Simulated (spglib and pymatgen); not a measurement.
Film: Hf6NiBi2, P-62m (No. 189), a = b = 7.7689 Å, c = 3.6612 Å, α = β = 90.00°, γ = 120.00°.

Substrate: Si, Fd-3m, origin choice 1 (No. 227), a = b = c = 5.4437 Å, α = β = γ = 90.00°; face (110).

Q: How well do low-index faces of Hf6NiBi2 match Si (110)? Give a small common cell within about 3 % in length and 1 % in angle.

A: This is not unique; one that fits is lattice matching after Zur and McGill, cells up to 250 Å², about 3 % in length and 1 % in angle, strain as put on the film; geometry alone, chemistry at the interface ignored.

```tsv
film face	film meshes	substrate meshes	area (Å²)	side 1 (Å)	side 2 (Å)	angle (°)	strain 1 (%)	strain 2 (%)
(001)	4	10	209.5	7.70	27.22	90.0	-0.9	+1.1
(100)	3	4	83.8	7.70	10.89	90.0	-0.9	-0.9
(110)	none	–	–	–	–	–	–	–
(101)	none	–	–	–	–	–	–	–
```

Si: The structure is the DFT-relaxed one (GGA, GGA+U or r2SCAN) of Materials Project entry mp-149.

Structure: Materials Project mp-1205957, relaxed with DFT. Worked out with spglib and pymatgen to 0.01 Å.
